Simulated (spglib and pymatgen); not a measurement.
An unreduced description of a crystal follows.

```cif
data_Ge16Li4Pr16
_chemical_formula_sum 'Ge16 Li4 Pr16'
_space_group_name_H-M_alt 'P 1'
_space_group_IT_number 1
_cell_length_a 11.02105
_cell_length_b 18.89525
_cell_length_c 17.08277
_cell_angle_alpha 154.699
_cell_angle_beta 72.615
_cell_angle_gamma 125.681
loop_
_space_group_symop_operation_xyz
  'x, y, z'
loop_
_atom_site_label
_atom_site_type_symbol
_atom_site_fract_x
_atom_site_fract_y
_atom_site_fract_z
_atom_site_occupancy
Ge1 Ge 0.41616 0.96853 0.71764 1
Ge2 Ge 0.44476 0.49713 0.74624 1
Ge3 Ge 0.48721 0.65049 0.18611 1
Ge4 Ge 0.37371 0.03699 0.49959 1
Ge5 Ge 0.15893 0.92200 0.67111 1
Ge6 Ge 0.91616 0.12627 0.87538 1
Ge7 Ge 0.30069 0.39989 0.43551 1
Ge8 Ge 0.87371 0.97291 0.43551 1
Ge9 Ge 0.94476 0.65487 0.90398 1
Ge10 Ge 0.70199 0.96506 0.21417 1
Ge11 Ge 0.20199 0.70140 0.95051 1
Ge12 Ge 0.65893 0.65834 0.40745 1
Ge13 Ge 0.56023 0.15943 0.12203 1
Ge14 Ge 0.80069 0.46397 0.49959 1
Ge15 Ge 0.98721 0.58641 0.12203 1
Ge16 Ge 0.06023 0.22351 0.18611 1
Li1 Li 0.77360 0.43783 0.18694 1
Li2 Li 0.27360 0.37185 0.12096 1
Li3 Li 0.08732 0.25155 0.50066 1
Li4 Li 0.58732 0.18557 0.43468 1
Pr1 Pr 0.05321 0.49439 0.59504 1
Pr2 Pr 0.37659 0.18628 0.31361 1
Pr3 Pr 0.22789 0.68068 0.30801 1
Pr4 Pr 0.80771 0.74889 0.64646 1
Pr5 Pr 0.63303 0.58582 0.95671 1
Pr6 Pr 0.25629 0.57759 0.97516 1
Pr7 Pr 0.72789 0.03758 0.66491 1
Pr8 Pr 0.48433 0.79402 0.66491 1
Pr9 Pr 0.75629 0.19747 0.59504 1
Pr10 Pr 0.10463 0.04581 0.64646 1
Pr11 Pr 0.30771 0.12901 0.02658 1
Pr12 Pr 0.98433 0.43712 0.30801 1
Pr13 Pr 0.55321 0.87451 0.97516 1
Pr14 Pr 0.87659 0.82938 0.95671 1
Pr15 Pr 0.13303 0.94272 0.31361 1
Pr16 Pr 0.60463 0.42593 0.02658 1
```

### Question
Reduce this cell to its standard setting and name the space group.

### Answer
Orthorhombic, point group mmm, Pearson symbol oP36; the primitive cell holds 36 atoms. Sites, in one of the equivalent choices of origin:

Space group Pnma (No. 62); a = 7.500 Å, b = 15.348 Å, c = 8.075 Å, α = 90.00°, β = 90.00°, γ = 90.00°

```tsv
atom	site	symmetry	x	y	z
Li	4c	.m.	0.1569	0.2500	0.5330
Pr	8d	1	0.0257	0.6015	0.1901
Pr	8d	1	0.3243	0.1282	0.1784
Ge	8d	1	0.1567	0.0365	0.4680
Ge	4c	.m.	0.0143	0.2500	0.0789
Ge	4c	.m.	0.2285	0.7500	0.3682
```

The structure is the DFT-relaxed one (GGA, GGA+U or r2SCAN) of Materials Project entry mp-1197150. Analysis: spglib and pymatgen, 0.01 Å.
